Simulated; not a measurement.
**Effort and miss along a sweep of kpoints.mp_grid.grid: TlSb (P3_221, 6 atoms in the cell)**

```
TlSb
1.0
    5.06693     0.00000     0.00000
   -2.53346     4.38809     0.00000
    0.00000     0.00000    11.60810
Tl Sb
3 3
Direct
  0.71980   0.00000   0.66667
  0.00000   0.71980   0.33333
  0.28020   0.28020   0.00000
  0.48890   0.00000   0.16667
  0.00000   0.48890   0.83333
  0.51110   0.51110   0.50000
```

Computed with PBEsol, default PAW files made with PBE (plane waves).

Base settings: basis.ecutwfc = 30.9 Ry; kpoints.mp_grid.grid = 6 6 3; hamiltonian.xc = pbesol; hamiltonian.pseudopotentials = {kind: paw} (the program's default PAW files); scf.occupations.method = methfessel_paxton; scf.occupations.width = 0.01 Ry.

Misses are taken against the tightest run, 18 18 7, which need not be fully converged itself. The energy is the free energy per atom.

The count of work is k-points × plane waves × bands × iterations; it is no time, and leaves out set-up, grids and terms that scale otherwise. Core times come from one kind of shared machine and are given to one figure; runs under 30 s give none.

The starting cell was generated: these elements placed on a structure prototype, without a prior relaxation; it need not be a known phase or ordering of this composition. In the base run, with a pressure of about -4 GPa the cell is away from its equilibrium volume at this level. The program's pressure includes its estimate of the finite-basis (Pulay) stress. The run gives no clean gap (levels at the Fermi energy touch, overlap or are partly filled at this smearing), which alone does not show that the compound is a metal.

The runs (kpoints.mp_grid.grid): 1 1 1 | 2 2 1 | 3 3 1 | 4 4 2 | 5 5 2 | 6 6 3 | 7 7 3 | 8 8 4 | 10 10 4 | 12 12 5 | 15 15 6 | 18 18 7.

### Question
Which is the coarsest setting among those run that, with all tighter ones, holds the energy within 10 meV/atom of the reference, and what does it save?

### Answer
4 4 2, off by 2.2 meV/atom; it needs 0.035 of the reference's count of work.

### Question
Which is the coarsest setting among those run that, with all tighter ones, holds the energy within 1 meV/atom of the reference, and what does it save?

### Answer
7 7 3, off by 0.57 meV/atom; it needs 0.087 of the reference's count of work.

### Question
What does the step from 4 4 2 to 7 7 3 buy?

### Answer
It takes the miss in the energy from 2.2 to 0.57 meV/atom, for 2.5 times the count of work.

```csv
kpoints.mp_grid.grid,energy less reference (meV/atom),pressure less reference (GPa),largest difference in the force on any atom (eV/Å),count of work / reference,core time / reference (rough)
1 1 1,1999.35,12.04,0.599,0.0073,–
2 2 1,157.88,1.29,0.204,0.010,–
3 3 1,26.88,0.44,0.159,0.013,–
4 4 2,-2.24,0.00,0.041,0.035,–
5 5 2,-2.38,-0.01,0.009,0.044,–
6 6 3,-1.27,-0.02,0.003,0.074,–
7 7 3,-0.57,0.00,0.004,0.087,–
8 8 4,-0.07,0.00,0.003,0.15,–
10 10 4,-0.22,0.00,0.002,0.25,0.2
12 12 5,0.04,0.00,0.002,0.35,0.3
15 15 6,0.02,0.00,0.002,0.64,0.4
18 18 7,0.00,0.00,0.000,1.0,1
```

Keys are those of the program.
